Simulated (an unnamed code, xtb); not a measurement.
One start, two levels: Ga(Me)3(NH3), ligands placed rigidly round Ga1: trigonal monopyramidal.

```xyz
17

Ga    -0.2074    -0.3421    -0.3893
C      0.4234     0.9950     1.0181
H      0.3545     2.0331     0.6752
H      1.4718     0.8223     1.2821
H     -0.1531     0.9202     1.9451
C     -0.3150     1.1580    -1.7662
H     -1.2846     1.1837    -2.2730
H      0.4579     1.0743    -2.5368
H     -0.1830     2.1373    -1.2966
C     -1.8314    -0.7882     0.7624
H     -2.0961     0.0482     1.4155
H     -1.6612    -1.6519     1.4117
H     -2.7182    -1.0008     0.1569
N      1.7102    -1.5102    -0.1390
H      1.9930    -1.4727     0.8364
H      2.4600    -1.1230    -0.7044
H      1.5791    -2.4835    -0.3977
```
Charge 0, spin multiplicity 1.

With GFN2-xTB as run in xtb 6.7.1 the first stationary point (minimum) lies 35.2 kcal/mol below the start; the intended bonds are there, in a shape that is four-coordinate with largest angles of 119° and 119°; point group C3v.

Problem. What does PBE0-D3(BJ)/def2-TZVP, restricted in the unnamed code give from the same start?

Solution. The same connectivity: the first stationary point (minimum) lies 41.3 kcal/mol below the start; the intended bonds are there, in a shape that is four-coordinate with largest angles of 118° and 118°; point group C3v.
Bonds (Å): Ga1–C2 1.995, Ga1–C6 1.995, Ga1–C10 1.995, Ga1–N14 2.185, C2–H3 1.094, C2–H4 1.094, C2–H5 1.094, C6–H7 1.094, C6–H8 1.094, C6–H9 1.094, C10–H11 1.094, C10–H12 1.094, C10–H13 1.094, N14–H15 1.013 (the first ones only); angles (°): C2–Ga1–C6 117.9, C2–Ga1–C10 117.9, C2–Ga1–N14 98.4, C6–Ga1–C10 117.9, C6–Ga1–N14 98.4, C10–Ga1–N14 98.4, Ga1–C2–H3 110.3, Ga1–C2–H4 112.2, Ga1–C2–H5 112.2, H3–C2–H4 106.9, H3–C2–H5 106.9, H4–C2–H5 108.1, Ga1–C6–H7 112.2, Ga1–C6–H8 112.2 (the first ones only).  Bonds are judged by distance (1.2 times the sum of covalent radii, 1.32 for bridging hydrogen, 1.5 where pieces are held stiffly; atoms across a flat four-ring of two O, N, S or halogen bridges, and doubly bridged s-block atoms, are not joined).
